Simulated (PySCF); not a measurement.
Cl2GeH, charge +1, multiplicity 1. Atoms are numbered in the order given.

```xyz
4

Cl     0.0000     1.7524     0.5429
Ge     0.0000     0.0000    -0.5134
Cl     0.0000    -1.7524     0.5429
H      0.0000     0.0000    -2.0325
```
Charge +1, spin multiplicity 1.

Coordinates come from a r2SCAN-D4/def2-TZVP optimisation. The multiplicity is an assumed one; other spin states were not compared. The isomer is the one that the SMILES or the coordinates give; other isomers of the formula were not compared.

All values below come from TDDFT-PBE0/def2-SVPD (PySCF 2.14.0).

Vertical excitations. The molecule is in vacuum. State labels are in the subgroup C2v.

| state | symmetry | energy (eV) | λ (nm) | f | main pairs |
|---|---|---|---|---|---|
| S1 | A2 | 4.97 | 250 | 0.000 | HOMO→LUMO 100 % |
| S2 | B1 | 5.16 | 240 | 0.000 | HOMO−1→LUMO 100 % |
| S3 | B2 | 5.68 | 218 | 0.043 | HOMO−2→LUMO 81 %, HOMO→LUMO+1 16 % |
| S4 | A2 | 6.27 | 198 | 0.000 | HOMO−2→LUMO+1 99 % |
| S5 | B2 | 6.29 | 197 | 0.066 | HOMO→LUMO+1 81 %, HOMO−2→LUMO 13 % |
| S6 | A1 | 6.42 | 193 | 0.006 | HOMO−1→LUMO+1 70 %, HOMO−3→LUMO 28 % |
| S7 | A1 | 6.65 | 186 | 0.052 | HOMO−3→LUMO 67 %, HOMO−1→LUMO+1 27 % |
| S8 | B1 | 7.17 | 173 | 0.019 | HOMO−3→LUMO+1 98 % |
| S9 | A2 | 7.50 | 165 | 0.000 | HOMO−4→LUMO 100 % |
| S10 | B1 | 7.51 | 165 | 0.004 | HOMO−5→LUMO 99 % |
| T1 | A2 | 4.79 | 259 | 0 | HOMO→LUMO 99 % |
| T2 | B2 | 4.81 | 258 | 0 | HOMO−2→LUMO 99 % |
| T3 | B1 | 4.93 | 252 | 0 | HOMO−1→LUMO 99 % |
| T4 | A1 | 5.37 | 231 | 0 | HOMO−3→LUMO 99 % |
Triplets are in the Tamm–Dancoff approximation, which puts them higher than full response would, so one can lie above its singlet here.
